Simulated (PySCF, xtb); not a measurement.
Al(AsH2)(H)(OMe) (CH6AlAsO), SMILES [O](C)[AlH][AsH2].

GFN2-xTB (xtb) at its own geometry gives an orbital gap of 3.68 eV and a dipole moment of 1.05 D.

Coordinates come from a ωB97X-D3(BJ)/def2-SVP optimisation. The structure was generated by enumeration; whether it is a known compound was not checked. The values are those of a single conformer.

Problem. What does PBE/def2-TZVP (PySCF) give? (Estimate from the structure and the level; the computed values follow.)

Solution. gap 4.40 eV (levels -6.08 and -1.68 eV), dipole 0.98 D.
